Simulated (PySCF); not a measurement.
Gas-phase reaction: WOCl₄ + O + 2 F = WO₂F₂ + 4 Cl

Energies from PySCF (xtb for GFN2), thermal terms from the rigid-rotor harmonic-oscillator model, ideal gas at 1 bar. † marks an energy on the PBE0/def2-TZVP geometry and frequencies; other levels use their own. MP2 and CCSD(T) freeze the core. Open shells (unrestricted): O (multiplicity 3, electronic degeneracy 9), F (multiplicity 2, electronic degeneracy 6), Cl (multiplicity 2, electronic degeneracy 6); the rest are closed-shell singlets. GFN2 has no spin-polarisation term. Spin-orbit splitting is ignored; it lowers the true energy and changes the entropy of O, F, Cl. W: scalar-relativistic def2 core potential, no spin-orbit coupling. WO₂F₂: computed as isolated molecules; such fragments, hydroxides, amides, oligomers or adducts are transient or little studied in the gas. MP2 isn't extrapolated to the basis-set limit; its ΔH°(298 K) is -359.1 kJ in def2-SVP and -314.0 kJ in def2-TZVPP. CCSD(T) isn't extrapolated to the basis-set limit. The harmonic model lacks anharmonicity and excited electronic states, which grow with temperature; levels with a mode under 35 cm⁻¹ are left out. Soft modes under 120 cm⁻¹ make the harmonic entropy rough for WOCl₄. Warning, large T1 diagnostic: WO₂F₂, WOCl₄ (CCSD(T)/def2-SVP†). Warning, point group unlike the PBE0 one: WO₂F₂ (GFN2-xTB).

```json
[
 {"level": "CCSD(T)/def2-SVP†", "ΔE electronic, kJ": "-331", "ΔH°(298 K), kJ": "-327", "ΔS°(298 K), J/K": "122", "ΔG°(800 K), kJ": "-421"},
 {"level": "GFN2-xTB", "ΔE electronic, kJ": "-431", "ΔH°(298 K), kJ": "-429", "ΔS°(298 K), J/K": "125", "ΔG°(800 K), kJ": "-526"},
 {"level": "MP2/def2-TZVPP†", "ΔE electronic, kJ": "-318", "ΔH°(298 K), kJ": "-314", "ΔS°(298 K), J/K": "122", "ΔG°(800 K), kJ": "-408"},
 {"level": "PBE/def2-SVP", "ΔE electronic, kJ": "-351", "ΔH°(298 K), kJ": "-347", "ΔS°(298 K), J/K": "121", "ΔG°(800 K), kJ": "-440"},
 {"level": "PBE/def2-TZVP†", "ΔE electronic, kJ": "-332", "ΔH°(298 K), kJ": "-327", "ΔS°(298 K), J/K": "122", "ΔG°(800 K), kJ": "-422"},
 {"level": "PBE0/def2-SVP†", "ΔE electronic, kJ": "-285", "ΔH°(298 K), kJ": "-280", "ΔS°(298 K), J/K": "122", "ΔG°(800 K), kJ": "-374"},
 {"level": "PBE0/def2-TZVP", "ΔE electronic, kJ": "-269", "ΔH°(298 K), kJ": "-265", "ΔS°(298 K), J/K": "122", "ΔG°(800 K), kJ": "-359"}
]
```
ΔH° is lowest at GFN2-xTB and highest at PBE0/def2-TZVP. No reference value is set beside these.
